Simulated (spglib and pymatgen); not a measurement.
P in P-1

Space group P-1 (No. 2); a = 7.4079 Å, b = 11.9046 Å, c = 12.6297 Å, α = 104.30°, β = 106.16°, γ = 99.07°

```json
[
 {"atom": "P", "site": "2i", "symmetry": "1", "x": "0.7334", "y": "0.3305", "z": "0.1503"},
 {"atom": "P", "site": "2i", "symmetry": "1", "x": "0.0207", "y": "0.5218", "z": "0.7284"},
 {"atom": "P", "site": "2i", "symmetry": "1", "x": "0.0119", "y": "0.4149", "z": "0.8478"},
 {"atom": "P", "site": "2i", "symmetry": "1", "x": "0.2345", "y": "0.7271", "z": "0.2766"},
 {"atom": "P", "site": "2i", "symmetry": "1", "x": "0.2724", "y": "0.8453", "z": "0.1728"},
 {"atom": "P", "site": "2i", "symmetry": "1", "x": "0.4682", "y": "0.0223", "z": "0.7015"},
 {"atom": "P", "site": "2i", "symmetry": "1", "x": "0.4980", "y": "0.0731", "z": "0.1694"},
 {"atom": "P", "site": "2i", "symmetry": "1", "x": "0.7358", "y": "0.2296", "z": "0.2734"},
 {"atom": "P", "site": "2i", "symmetry": "1", "x": "0.5486", "y": "0.4836", "z": "0.3396"},
 {"atom": "P", "site": "2i", "symmetry": "1", "x": "0.1445", "y": "0.4194", "z": "0.6011"},
 {"atom": "P", "site": "2i", "symmetry": "1", "x": "0.1982", "y": "0.2635", "z": "0.6586"},
 {"atom": "P", "site": "2i", "symmetry": "1", "x": "0.1105", "y": "0.8274", "z": "0.4061"},
 {"atom": "P", "site": "2i", "symmetry": "1", "x": "0.1041", "y": "0.9972", "z": "0.3692"},
 {"atom": "P", "site": "2i", "symmetry": "1", "x": "0.4158", "y": "0.0829", "z": "0.4327"},
 {"atom": "P", "site": "2i", "symmetry": "1", "x": "0.3267", "y": "0.2253", "z": "0.3640"},
 {"atom": "P", "site": "2i", "symmetry": "1", "x": "0.6160", "y": "0.3350", "z": "0.4032"},
 {"atom": "P", "site": "2i", "symmetry": "1", "x": "0.4719", "y": "0.3941", "z": "0.1530"},
 {"atom": "P", "site": "2i", "symmetry": "1", "x": "0.2406", "y": "0.3187", "z": "0.8449"},
 {"atom": "P", "site": "2i", "symmetry": "1", "x": "0.0521", "y": "0.9526", "z": "0.1793"},
 {"atom": "P", "site": "2i", "symmetry": "1", "x": "0.2242", "y": "0.1274", "z": "0.1752"},
 {"atom": "P", "site": "2i", "symmetry": "1", "x": "0.4774", "y": "0.5469", "z": "0.0820"}
]
```

Question: Decompose the zone-centre vibrations into irreducible representations and say which are IR or Raman active.

Answer: Point group -1, 42 atoms in the primitive cell, 126 modes. Γ = 63Ag + 63Au. Acoustic: 3Au. IR active: 60Au. Raman active: 63Ag. Silent: none. (Labels as in phonopy's character tables, standard setting.)

Coordinates from mp-1198724 of the Materials Project (computed, not measured). Worked out with spglib and pymatgen to 0.01 Å.
